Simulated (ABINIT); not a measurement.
ABINIT 10.0.3, DFT, PBE, plane waves, JTH v2.0 PBE PAW: Cs3InBr6 (from the phase in space group 225, mp-1112651) (Br6InCs3), 10 atoms. Basis and mesh were picked for this test and aren't claimed converged.

```json
{
  "cell": "8.55, 8.55, 8.55 Å; 60, 60, 60°",
  "task": "scf",
  "ecut": "15 Ha",
  "pawecutdg": "30 Ha",
  "nband": "48",
  "k mesh (ngkpt)": "2×2×2",
  "shiftk": "0×0×0",
  "nstep": "100",
  "tolvrs": "1e-09",
  "occopt": "7",
  "tsmear": "0.002 Ha",
  "prtwf": "0",
  "prtden": "0",
  "paral_kgb": "1",
  "ranks over k-points and spins (np_spkpt)": "1",
  "ranks over bands (npband)": "2",
  "ranks over FFT planes (npfft)": "1",
  "bands a rank in one block (bandpp)": "24",
  "wfoptalg": "114",
  "nline": "4 (default)",
  "dielng": "1.07748 (default)",
  "kptopt": "1 (default)",
  "k-points after symmetry": "3",
  "bands": "48",
  "symmetry_operations": "48"
}
```

Settings of this run: diemac = 12, diemix = 0.2, iscf = 17, iprcel = 0, npulayit = 7; 2 ranks.

| iteration | deltaE (Ha) | residm | nres2 |
|---|---|---|---|
| 1 | -2.016E+02 | 4.163E-04 | 4.134E+00 |
| 2 | 2.040E-02 | 4.980E-05 | 2.555E+00 |
| 3 | 2.589E-02 | 9.404E-05 | 5.262E-01 |
| 4 | 8.216E-04 | 4.573E-05 | 6.441E-02 |
| 5 | 2.337E-04 | 1.681E-05 | 2.501E-02 |
| 6 | -4.031E-05 | 7.526E-06 | 4.123E-03 |
| 7 | 4.887E-05 | 1.290E-05 | 4.964E-04 |
| 8 | -5.436E-06 | 1.386E-05 | 2.002E-04 |
| 9 | -5.873E-07 | 1.234E-05 | 5.280E-05 |
| 10 | -3.569E-06 | 2.845E-06 | 2.694E-05 |
| 11 | -1.542E-06 | 5.526E-06 | 1.275E-05 |
| 12 | -1.147E-06 | 1.452E-06 | 7.592E-06 |
| 13 | -6.924E-07 | 4.343E-06 | 4.804E-06 |
| 14 | -4.560E-07 | 5.674E-07 | 3.003E-06 |
| 15 | -2.879E-07 | 3.047E-06 | 1.915E-06 |
| 16 | -1.854E-07 | 7.508E-07 | 1.212E-06 |
| 17 | -1.170E-07 | 1.138E-06 | 7.759E-07 |
| 18 | -7.528E-08 | 7.506E-07 | 4.971E-07 |
| 19 | -5.004E-08 | 8.444E-07 | 3.183E-07 |
| 20 | -3.167E-08 | 3.189E-07 | 2.042E-07 |
| 21 | -2.089E-08 | 6.290E-07 | 1.301E-07 |
| 22 | -1.296E-08 | 2.873E-07 | 8.336E-08 |
| 23 | -8.233E-09 | 4.733E-07 | 5.348E-08 |
| 24 | -5.315E-09 | 3.326E-07 | 3.408E-08 |
| 25 | -3.384E-09 | 1.471E-07 | 2.185E-08 |
| 26 | -2.209E-09 | 6.452E-07 | 1.397E-08 |
| 27 | -1.393E-09 | 3.723E-08 | 8.958E-09 |
| 28 | -8.853E-10 | 4.375E-07 | 5.738E-09 |
| 29 | -5.870E-10 | 1.567E-08 | 3.682E-09 |
| 30 | -3.760E-10 | 5.242E-08 | 2.368E-09 |
| 31 | -2.545E-10 | 7.686E-09 | 1.510E-09 |
| 32 | -1.639E-10 | 3.895E-08 | 9.673E-10 |

It converged after 32 SCF iterations.

### Question
Which change of one setting makes this cycle converge in far fewer steps?

### Answer
One answer among several that fit: diemix = 1 (11 SCF iterations) or diemix = 0.7 (default) (12 SCF iterations), all else kept. The other changes of this size gave: diemix = 0.4 (15). The first change moves the result by: energy under 0.001 meV/atom, forces (largest component) 0.0013 meV/Å, pressure under 0.001 GPa. Counts are of single runs.
